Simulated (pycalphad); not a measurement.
Source of the numbers: pycalphad with the COST 507 light-alloy database (1999); pressure 1 atm. These are 1990s assessments: newer ones move some temperatures and phases. Phase fractions are per mole of atoms. Diffusion is slow at the low end, where real alloys seldom reach equilibrium.

### Question
Give the equilibrium state of Cr-1.629Zn (wt.%) at 400 K.

### Answer
bcc, fraction 0.986, with <0.01 Zn wt.%; CRZN13, fraction 0.014, with 94.2 Zn wt.%.

### Question
Give the equilibrium state of Cr-1.629Zn (wt.%) at 975 K.

### Answer
```
T = 975.00 K, P = 101325 Pa, N = 1 mol of atoms
G = -35582 J/mol, H = 18721 J/mol, S = 55.69 J/(mol K)  (SER reference)
chemical potentials (J/mol): Cr -35303, Zn -56766
phase             fraction      x(Cr)      x(Zn)
BCC_A2              0.9868     1.0000   4.25e-05
LIQUID              0.0132     0.0184     0.9816
```

Database names, with the compositions (at.%) that they take in these runs: CRZN13: Zn 93 Cr 7. BCC_A2 is bcc.
